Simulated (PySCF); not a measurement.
Gas-phase reaction: 4 (CH3)2S + C4H6 (butadiene) = 4 S + 3 C4H10 (isobutane)

Method: PySCF energies plus ideal-gas RRHO corrections (1 bar). † marks an energy on the PBE0/def2-TZVP geometry and frequencies; other levels use their own. 6-31G* has spherical d functions here. Open shells (unrestricted): S (multiplicity 3); the rest are closed-shell singlets. Spin-orbit splitting is ignored; it lowers the true energy and changes the entropy of S.

HF/6-31G* gives ΔH°(298 K) = 168 kJ.

### Question
What do PBE0/def2-SVP†, BLYP/def2-TZVP†, r2SCAN/def2-TZVP† give?

### Answer
PBE0/def2-SVP†: 675 kJ; BLYP/def2-TZVP†: 794 kJ; r2SCAN/def2-TZVP†: 783 kJ. For scale, ΔH°(298 K) is 168 kJ at this level, 784 kJ at ωB97M-V/def2-TZVP†, and runs from 168 to 1008 kJ over the 18 levels computed († marks an energy on the PBE0/def2-TZVP geometry).
